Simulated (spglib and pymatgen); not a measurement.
Space group I4/mmm (No. 139); a = 4.2448 Å, b = 4.2448 Å, c = 6.8385 Å, α = 90.00°, β = 90.00°, γ = 90.00°

| atom | site | symmetry | x | y | z |
|---|---|---|---|---|---|
| Ba | 2a | 4/mmm | 0.0000 | 0.0000 | 0.0000 |
| F | 4d | -4m2 | 0.0000 | 0.5000 | 0.2500 |
| F | 2b | 4/mmm | 0.0000 | 0.0000 | 0.5000 |

### Question
Do the factor-group analysis of the Γ-point phonons.

### Answer
Point group 4/mmm, 4 atoms in the primitive cell, 12 modes. Γ = B1g + Eg + 3A2u + 3Eu. Acoustic: A2u + Eu. IR active: 2A2u + 2Eu. Raman active: B1g + Eg. Silent: none. (Labels as in phonopy's character tables, standard setting.)

### Question
Which tensor components does the point group allow?

### Answer
- Point group = 4/mmm
- Centre of inversion = yes
- Chiral (Sohncke) group = no
- Spontaneous polarisation = forbidden
- Dielectric tensor = 2 independent; non-zero ε11, ε22, ε33
- Piezoelectric tensor = all zero
- Elastic tensor = 6 independent; non-zero C11, C12, C13, C22, C23, C33, C44, C55, C66

(Cartesian frame: a along x, b in the xy plane; Voigt indices.)

Coordinates from mp-1183303 of the Materials Project (computed, not measured). Worked out with spglib and pymatgen to 0.01 Å.
